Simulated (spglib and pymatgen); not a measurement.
# Sc2Te3: one structure

```cif
data_Sc32Te48
_chemical_formula_sum 'Sc32 Te48'
_space_group_name_H-M_alt 'Fddd :1'
_space_group_IT_number 70
_space_group_name_Hall 'F 2 2 -1d'
_cell_length_a 8.32676
_cell_length_b 11.76848
_cell_length_c 24.85943
_cell_angle_alpha 90.000
_cell_angle_beta 90.000
_cell_angle_gamma 90.000
loop_
_atom_site_label
_atom_site_type_symbol
_atom_site_symmetry_multiplicity
_atom_site_Wyckoff_symbol
_atom_site_fract_x
_atom_site_fract_y
_atom_site_fract_z
_atom_site_occupancy
Sc1 Sc 16 g 0.00000 0.00000 0.08222 1
Sc2 Sc 16 g 0.00000 0.00000 0.24967 1
Te1 Te 16 e 0.25103 0.00000 0.00000 1
Te2 Te 32 h 0.00160 0.24854 0.08264 1
```

Task: Which lines does a powder of this crystal give with neutron radiation (λ = 1.5401 Å)?

Result: Simulated powder pattern, neutron, λ = 1.5401 Å (kinematic, ideal powder, no thermal factors, coherent scattering alone; the 30 strongest lines at most, above 1 %, up to 2θ = 90°):

```json
[
 {"2θ (°)": "13.49", "d (Å)": "6.557", "I/Imax (%)": "31", "hkl": "(111)"},
 {"2θ (°)": "14.24", "d (Å)": "6.215", "I/Imax (%)": "5.2", "hkl": "(004)"},
 {"2θ (°)": "16.65", "d (Å)": "5.318", "I/Imax (%)": "6.5", "hkl": "(022)"},
 {"2θ (°)": "22.13", "d (Å)": "4.013", "I/Imax (%)": "11", "hkl": "(115)"},
 {"2θ (°)": "25.32", "d (Å)": "3.513", "I/Imax (%)": "8.4", "hkl": "(131)"},
 {"2θ (°)": "28.32", "d (Å)": "3.148", "I/Imax (%)": "7.8", "hkl": "(117)"},
 {"2θ (°)": "29.93", "d (Å)": "2.982", "I/Imax (%)": "4.4", "hkl": "(224)"},
 {"2θ (°)": "30.35", "d (Å)": "2.942", "I/Imax (%)": "48", "hkl": "(040)"},
 {"2θ (°)": "30.40", "d (Å)": "2.937", "I/Imax (%)": "96", "hkl": "(206)"},
 {"2θ (°)": "30.92", "d (Å)": "2.888", "I/Imax (%)": "5.3", "hkl": "(135)"},
 {"2θ (°)": "33.32", "d (Å)": "2.686", "I/Imax (%)": "5.3", "hkl": "(311)"},
 {"2θ (°)": "35.73", "d (Å)": "2.510", "I/Imax (%)": "4.7", "hkl": "(137)"},
 {"2θ (°)": "37.86", "d (Å)": "2.374", "I/Imax (%)": "4.0", "hkl": "(315)"},
 {"2θ (°)": "39.92", "d (Å)": "2.256", "I/Imax (%)": "4.1", "hkl": "(151)"},
 {"2θ (°)": "41.97", "d (Å)": "2.150", "I/Imax (%)": "3.8", "hkl": "(317)"},
 {"2θ (°)": "43.42", "d (Å)": "2.082", "I/Imax (%)": "25", "hkl": "(400)"},
 {"2θ (°)": "43.49", "d (Å)": "2.079", "I/Imax (%)": "100", "hkl": "(246)"},
 {"2θ (°)": "43.64", "d (Å)": "2.072", "I/Imax (%)": "25", "hkl": "(0 0 12)"},
 {"2θ (°)": "53.89", "d (Å)": "1.699", "I/Imax (%)": "35", "hkl": "(440)"},
 {"2θ (°)": "54.08", "d (Å)": "1.694", "I/Imax (%)": "35", "hkl": "(0 4 12)"},
 {"2θ (°)": "63.13", "d (Å)": "1.471", "I/Imax (%)": "14", "hkl": "(080)"},
 {"2θ (°)": "63.26", "d (Å)": "1.468", "I/Imax (%)": "27", "hkl": "(4 0 12)"},
 {"2θ (°)": "71.63", "d (Å)": "1.316", "I/Imax (%)": "23", "hkl": "(606)"},
 {"2θ (°)": "71.67", "d (Å)": "1.315", "I/Imax (%)": "46", "hkl": "(286)"},
 {"2θ (°)": "71.76", "d (Å)": "1.314", "I/Imax (%)": "46", "hkl": "(4 4 12)"},
 {"2θ (°)": "71.95", "d (Å)": "1.311", "I/Imax (%)": "23", "hkl": "(2 0 18)"},
 {"2θ (°)": "79.73", "d (Å)": "1.201", "I/Imax (%)": "20", "hkl": "(480)"},
 {"2θ (°)": "79.74", "d (Å)": "1.201", "I/Imax (%)": "40", "hkl": "(646)"},
 {"2θ (°)": "79.89", "d (Å)": "1.199", "I/Imax (%)": "20", "hkl": "(0 8 12)"},
 {"2θ (°)": "80.05", "d (Å)": "1.197", "I/Imax (%)": "40", "hkl": "(2 4 18)"}
]
```

The structure is the DFT-relaxed one (GGA, GGA+U or r2SCAN) of Materials Project entry mp-12383. By spglib and pymatgen, symprec 0.01 Å.
